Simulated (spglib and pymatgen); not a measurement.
```cif
data_H16Al4K4
_chemical_formula_sum 'K4 Al4 H16'
_space_group_name_H-M_alt 'I41/a :1'
_space_group_IT_number 88
_space_group_name_Hall 'I 4bw -1bw'
_cell_length_a 5.34081
_cell_length_b 5.34081
_cell_length_c 12.50304
_cell_angle_alpha 90.000
_cell_angle_beta 90.000
_cell_angle_gamma 90.000
loop_
_space_group_symop_operation_xyz
  'x, y, z'
  '-y, x+1/2, z+1/4'
  '-x+1/2, -y+1/2, z+1/2'
  'y+1/2, -x, z+3/4'
  '-x, -y+1/2, -z+1/4'
  'y, -x, -z'
  'x+1/2, y, -z+3/4'
  '-y+1/2, x+1/2, -z+1/2'
  'x+1/2, y+1/2, z+1/2'
  '-y+1/2, x, z+3/4'
  '-x, -y, z'
  'y, -x+1/2, z+1/4'
  '-x+1/2, -y, -z+3/4'
  'y+1/2, -x+1/2, -z+1/2'
  'x, y+1/2, -z+1/4'
  '-y, x, -z'
loop_
_atom_site_label
_atom_site_type_symbol
_atom_site_symmetry_multiplicity
_atom_site_Wyckoff_symbol
_atom_site_fract_x
_atom_site_fract_y
_atom_site_fract_z
_atom_site_occupancy
K1 K 4 a 0.00000 0.00000 0.00000 1
Al1 Al 4 b 0.00000 0.00000 0.50000 1
H1 H 16 f 0.26791 0.40330 0.07308 1
```

**Question.** Describe the stacking of atomic layers parallel to (001) and the surface mesh of an ideal cut.

**Answer.** Surface mesh 5.341 Å × 5.341 Å, angle 90.0°, area 28.52 Å². The stacking repeats (up to a lateral shift) every 6.252 Å. Layers (atoms within 0.1 Å grouped), per mesh:

| layer | height (Å) | atoms | gap to next (Å) |
|---|---|---|---|
| 1 | 0.00 | H2 | 0.91 |
| 2 | 0.91 | Al K | 0.91 |
| 3 | 1.83 | H2 | 1.30 |
| 4 | 3.13 | H2 | 0.91 |
| 5 | 4.04 | Al K | 0.91 |
| 6 | 4.95 | H2 | 1.30 |

Structure: Materials Project mp-644486, relaxed with DFT. (spglib and pymatgen; tolerance 0.01 Å.)
